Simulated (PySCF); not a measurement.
Gas-phase reaction: 2 GaCl2 + F2 = 2 GaCl + 2 ClF

Method: PySCF energies plus ideal-gas RRHO corrections (1 bar). † marks an energy on the PBE0/def2-TZVP geometry and frequencies; other levels use their own. 6-31G* has spherical d functions here. Open shells (unrestricted): GaCl2 (multiplicity 2); the rest are closed-shell singlets. Ga: all electrons, no relativistic terms. GaCl2: computed as isolated molecules; such fragments, hydroxides, amides, oligomers or adducts are transient or little studied in the gas. The harmonic model lacks anharmonicity and excited electronic states, which grow with temperature; levels with a mode under 35 cm⁻¹ are left out. Soft modes under 120 cm⁻¹ make the harmonic entropy rough for GaCl2.

ΔH° and ΔS° at 298 K: HF/6-31G* 131 kJ, 112 J/K; PBE/def2-SVP 105 kJ, 107 J/K; PBE/def2-TZVP† 58 kJ, 109 J/K.

Question: With the heat capacities included, give log10 K (1 bar) at 600, 1200, 1400, 1800, 2000 K from HF/6-31G*, PBE/def2-SVP, PBE/def2-TZVP†.

Answer: 
```tsv
T (K)	HF/6-31G*	PBE/def2-SVP	PBE/def2-TZVP†
600	-5.6	-3.6	0.6
1200	0.0	0.9	3.0
1400	0.8	1.5	3.4
1800	1.9	2.3	3.8
2000	2.2	2.6	3.9
```
